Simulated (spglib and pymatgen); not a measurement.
## PrZnIn in P6₃/mmc

Space group P6₃/mmc (No. 194); a = 4.7107 Å, b = 4.7107 Å, c = 7.7984 Å, α = 90.00°, β = 90.00°, γ = 120.00°

```
atom  site  symmetry       x       y       z
----  ----  --------  ------  ------  ------
Pr      2a      -3m.  0.0000  0.0000  0.0000
Zn      2d      -6m2  0.6667  0.3333  0.2500
In      2c      -6m2  0.3333  0.6667  0.2500
```

Question: How many optical modes are there at Γ, of which symmetry, and which show in IR and Raman spectra?

Answer: Point group 6/mmm, 6 atoms in the primitive cell, 18 modes. Γ = 2B1g + 2E2g + 3A2u + B2u + 3E1u + E2u. Acoustic: A2u + E1u. IR active: 2A2u + 2E1u. Raman active: 2E2g. Silent: 2B1g + B2u + E2u. (Labels as in phonopy's character tables, standard setting.)

Coordinates from mp-1018952 of the Materials Project (computed, not measured). (spglib and pymatgen; tolerance 0.01 Å.)
